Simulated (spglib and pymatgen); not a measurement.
```
ErSnPt
1.0
    7.43404     0.00000     0.00000
   -3.71702     6.43807     0.00000
    0.00000     0.00000     3.98153
Er Sn Pt
3 3 3
Direct
  0.40498   0.40498   0.50000
  0.00000   0.59502   0.50000
  0.59502   0.00000   0.50000
  0.74005   0.74005   0.00000
  0.00000   0.25995   0.00000
  0.25995   0.00000   0.00000
  0.66667   0.33333   0.00000
  0.33333   0.66667   0.00000
  0.00000   0.00000   0.50000
```

Task: Find the space group, the conventional cell and the occupied Wyckoff positions.

Result: Hexagonal, point group -6m2, Pearson symbol hP9; the primitive cell holds 9 atoms. Sites, in one of the equivalent choices of origin:

Space group P-62m (No. 189); a = b = 7.434 Å, c = 3.982 Å, α = β = 90.00°, γ = 120.00°

```tsv
atom	site	symmetry	x	y	z
Er	3g	m2m	0.4050	0.4050	0.5000
Sn	3f	m2m	0.0000	0.2600	0.0000
Pt	2c	-6..	0.3333	0.6667	0.0000
Pt	1b	-62m	0.0000	0.0000	0.5000
```

Coordinates from mp-1079826 of the Materials Project (computed, not measured). (spglib and pymatgen; tolerance 0.01 Å.)
